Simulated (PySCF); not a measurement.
Gas-phase reaction: C2H6 + C2H2 (acetylene) ⇌ C4H8 (trans-2-butene)

Computed with PySCF and rigid-rotor harmonic-oscillator thermochemistry at 1 bar. 'Table' is the NASA 1993 thermochemical table (part measured, part estimated). † marks an energy on the PBE0/def2-TZVP geometry and frequencies; other levels use their own. MP2 freezes the core. 6-31G* has spherical d functions here. All species are closed-shell singlets. B3LYP is the form with VWN-RPA correlation. MP2 isn't extrapolated to the basis-set limit; its ΔH°(298 K) is -162.5 kJ in def2-SVP and -154.1 kJ in def2-TZVPP. The harmonic model lacks anharmonicity and excited electronic states, which grow with temperature; levels with a mode under 35 cm⁻¹ are left out. Internal rotation in C2H6, C4H8 (trans-2-butene) is treated as a harmonic vibration of one conformer, which makes the entropy rough. The table's entry may be an old estimate for C4H8 (trans-2-butene) (not checked at source).

```tsv
level	ΔH°(298 K), kJ	minus table	ΔG°(2500 K), kJ
table	-155.3	-	181.9
B3LYP/def2-TZVP†	-151.4	3.9	181.4
HF/6-31G*	-155.5	-0.2	176.4
M06-2X/def2-TZVP†	-160.3	-5.0	172.5
MP2/def2-SVP†	-162.5	-7.2	170.3
MP2/def2-TZVPP†	-154.1	1.2	178.6
PBE/def2-SVP	-190.9	-35.6	137.5
PBE0/def2-QZVP†	-179.2	-23.9	153.6
r2SCAN/def2-TZVP†	-174.2	-18.9	158.6
LDA/def2-TZVP†	-217.7	-62.4	115.1
ωB97M-V/def2-TZVP†	-163.6	-8.3	169.2
ωB97X-V/def2-TZVP†	-172.8	-17.5	160.0
```
